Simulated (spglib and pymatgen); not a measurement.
Space group Fm-3m (No. 225); a = b = c = 12.3913 Å, α = β = γ = 90.00°

```json
[
 {"atom": "Lu", "site": "24e", "symmetry": "4m.m", "x": "0.0000", "y": "0.0000", "z": "0.2963"},
 {"atom": "Zn", "site": "4a", "symmetry": "m-3m", "x": "0.0000", "y": "0.0000", "z": "0.0000"},
 {"atom": "Zn", "site": "24d", "symmetry": "m.mm", "x": "0.0000", "y": "0.2500", "z": "0.2500"},
 {"atom": "Zn", "site": "32f", "symmetry": ".3m", "x": "0.1224", "y": "0.1224", "z": "0.1224"},
 {"atom": "Zn", "site": "32f", "symmetry": ".3m", "x": "0.3294", "y": "0.3294", "z": "0.3294"}
]
```

### Question
Do the factor-group analysis of the Γ-point phonons.

### Answer
Point group m-3m, 29 atoms in the primitive cell, 87 modes. Γ = 3A1g + 3Eg + 3T1g + 5T2g + 3A2u + 3Eu + 10T1u + 5T2u. Acoustic: T1u. IR active: 9T1u. Raman active: 3A1g + 3Eg + 5T2g. Silent: 3T1g + 3A2u + 3Eu + 5T2u. (Labels as in phonopy's character tables, standard setting.)

### Question
Can this crystal be polar, piezoelectric or chiral, and how many independent tensor components has it?

### Answer
```
Quantity                                                                                Value
------------------------  -------------------------------------------------------------------
Point group                                                                              m-3m
Centre of inversion                                                                       yes
Chiral (Sohncke) group                                                                     no
Spontaneous polarisation                                                            forbidden
Dielectric tensor                                       1 independent; non-zero ε11, ε22, ε33
Piezoelectric tensor                                                                 all zero
Elastic tensor            3 independent; non-zero C11, C12, C13, C22, C23, C33, C44, C55, C66
```

(Cartesian frame: a along x, b in the xy plane; Voigt indices.)

Coordinates from mp-1192910 of the Materials Project (computed, not measured). (spglib and pymatgen; tolerance 0.01 Å.)
